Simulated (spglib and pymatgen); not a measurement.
Total pair distribution g(r) of the ideal crystal, all pairs weighted alike, broadened by a Gaussian of σ = 0.08 Å:

| r (Å) | g(r) |
|---|---|
| 2.0 | 0.00 |
| 2.1 | 0.02 |
| 2.2 | 0.45 |
| 2.3 | 2.69 |
| 2.4 | 3.50 |
| 2.5 | 1.00 |
| 2.6 | 0.16 |
| 2.7 | 0.64 |
| 2.8 | 1.47 |
| 2.9 | 1.04 |
| 3.0 | 0.54 |
| 3.1 | 1.87 |
| 3.2 | 2.59 |
| 3.3 | 2.30 |
| 3.4 | 1.04 |
| 3.5 | 0.12 |
| 3.6 | 0.05 |
| 3.7 | 0.40 |
| 3.8 | 0.93 |
| 3.9 | 1.25 |
| 4.0 | 1.85 |
| 4.1 | 0.97 |
| 4.2 | 0.12 |
| 4.3 | 0.11 |
| 4.4 | 0.69 |
| 4.5 | 1.25 |
| 4.6 | 1.80 |
| 4.7 | 1.87 |
| 4.8 | 0.80 |
| 4.9 | 0.43 |
| 5.0 | 0.17 |
| 5.1 | 0.71 |
| 5.2 | 1.72 |
| 5.3 | 0.96 |
| 5.4 | 0.18 |
| 5.5 | 0.43 |
| 5.6 | 1.15 |
| 5.7 | 1.12 |
| 5.8 | 0.49 |
| 5.9 | 1.35 |
| 6.0 | 2.61 |

Task: Which structure gives this pair distribution?
A) LaY3(MnSi)4, P4mm (No. 99), a = b = 3.9585 Å, c = 14.6046 Å, α = β = γ = 90.00°
B) La2Mn3FeSi4, P-4m2 (No. 115), a = b = 4.0175 Å, c = 10.5339 Å, α = β = γ = 90.00°
C) Nd2MnFe3Si4, P-4m2 (No. 115), a = b = 3.9961 Å, c = 10.0046 Å, α = β = γ = 90.00°

Result: B, La2Mn3FeSi4, P-4m2 (No. 115), a = b = 4.0175 Å, c = 10.5339 Å, α = β = γ = 90.00°

Other candidates: Nd2MnFe3Si4, DFT-relaxed, Materials Project mp-1220437; LaY3(MnSi)4, DFT-relaxed, Materials Project mp-1222977.

Coordinates from mp-1223242 of the Materials Project (computed, not measured). (spglib and pymatgen; tolerance 0.01 Å.)
